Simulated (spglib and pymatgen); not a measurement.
Simulated powder pattern, Cu Kα1, λ = 1.54056 Å (kinematic, ideal powder, no thermal factors, no anomalous dispersion; the 14 strongest lines at most, above 1 %, up to 2θ = 90°):

```tsv
2θ (°)	I/Imax (%)
10.87	52
17.18	67
17.39	36
23.81	20
26.81	59
31.23	100
32.03	32
32.91	32
34.84	64
35.20	19
39.28	21
54.43	21
57.51	19
60.51	24
```

Question: Which structure gives this pattern?
A) BaCu2Ge3H2O10, Cmcm (No. 63), a = 5.6477 Å, b = 11.2408 Å, c = 13.8317 Å, α = β = γ = 90.00°
B) CaCuGeH2O5, P2₁/c (No. 14), a = 5.2203 Å, b = 16.2664 Å, c = 5.5725 Å, α = γ = 90.00°, β = 102.61°
C) Ca2CuAs2H4O10, P2₁/c (No. 14), a = 6.0201 Å, b = 12.8552 Å, c = 5.8812 Å, α = γ = 90.00°, β = 111.19°
D) CaCuSiH2O5, P2₁/c (No. 14), a = 5.0873 Å, b = 16.3015 Å, c = 5.3965 Å, α = γ = 90.00°, β = 102.92°

Answer: B, CaCuGeH2O5, P2₁/c (No. 14), a = 5.2203 Å, b = 16.2664 Å, c = 5.5725 Å, α = γ = 90.00°, β = 102.61°

Other candidates: BaCu2Ge3H2O10, DFT-relaxed, Materials Project mp-1200513; CaCuSiH2O5, DFT-relaxed, Materials Project mp-703515; Ca2CuAs2H4O10, DFT-relaxed, Materials Project mp-1202137.

Coordinates from mp-1201655 of the Materials Project (computed, not measured). Worked out with spglib and pymatgen to 0.01 Å.
